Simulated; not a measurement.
C2H2 (SMILES [C]=C) moved off its minimum; all values from the program, cores frozen in correlated methods.
(charge 0, multiplicity 1)
```xyz
4

C     -0.4005     0.0735     0.1220
C      0.7255    -0.1950    -0.3196
H     -0.5633     0.8173     1.0871
H     -1.3734    -0.4395    -0.2162
```

| level | largest force (eV/Å) | on atom | rms difference from CCSD(T)/aug-cc-pVTZ (eV/Å) | dipole (D) |
|---|---|---|---|---|
| HF/def2-TZVPP | 7.79 | C1 | 0.442 | 2.68 |
| PBE/def2-TZVPP | 7.24 | C1 | 0.343 | 2.93 |
| r2SCAN/def2-TZVPP | 7.13 | C1 | 0.427 | 2.94 |
| B3LYP/def2-TZVPP | 7.09 | C1 | 0.458 | 2.85 |
| wB97M-V/def2-TZVPP | 7.16 | C1 | 0.462 | 2.81 |
| MP2/aug-cc-pVTZ | 7.93 | C1 | 0.175 | 2.88 |
| CCSD(T)/aug-cc-pVTZ | 8.21 | C1 | 0.000 | 2.76 |

The differences count from one level among others, with limits of its own. Forces at CCSD(T)/aug-cc-pVTZ (eV/Å):

```
atom      Fx      Fy      Fz
----  ------  ------  ------
C1    -6.871   2.036   4.009
C2     4.531  -0.969  -1.764
H3     0.683  -1.858  -2.593
H4     1.657   0.791   0.348
```

Doubts at one or more of the structures used: a restricted determinant that unrestricted orbitals would lower (MP2/aug-cc-pVTZ, CCSD(T)/aug-cc-pVTZ).
